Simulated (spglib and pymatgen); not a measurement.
# Tm$_{3}$Ir in Pnma

Space group Pnma (No. 62); a = 7.1238 Å, b = 8.9405 Å, c = 6.3478 Å, α = 90.00°, β = 90.00°, γ = 90.00°

```
atom  site  symmetry       x       y       z
----  ----  --------  ------  ------  ------
Tm      8d         1  0.1758  0.0613  0.1779
Tm      4c       .m.  0.0354  0.2500  0.6221
Ir      4c       .m.  0.3882  0.2500  0.4662
```

**Question.** Expand the sites to the full conventional cell.

**Answer.** 16 atoms, in fractional coordinates:

| atom | x | y | z |
|---|---|---|---|
| Tm | 0.1758 | 0.0613 | 0.1779 |
| Tm | 0.1758 | 0.4387 | 0.1779 |
| Tm | 0.3242 | 0.5613 | 0.6779 |
| Tm | 0.3242 | 0.9387 | 0.6779 |
| Tm | 0.6758 | 0.0613 | 0.3221 |
| Tm | 0.6758 | 0.4387 | 0.3221 |
| Tm | 0.8242 | 0.5613 | 0.8221 |
| Tm | 0.8242 | 0.9387 | 0.8221 |
| Tm | 0.0354 | 0.2500 | 0.6221 |
| Tm | 0.4646 | 0.7500 | 0.1221 |
| Tm | 0.5354 | 0.2500 | 0.8779 |
| Tm | 0.9646 | 0.7500 | 0.3779 |
| Ir | 0.1118 | 0.7500 | 0.9662 |
| Ir | 0.3882 | 0.2500 | 0.4662 |
| Ir | 0.6118 | 0.7500 | 0.5338 |
| Ir | 0.8882 | 0.2500 | 0.0338 |

The structure is the DFT-relaxed one (GGA, GGA+U or r2SCAN) of Materials Project entry mp-1188237. Worked out with spglib and pymatgen to 0.01 Å.
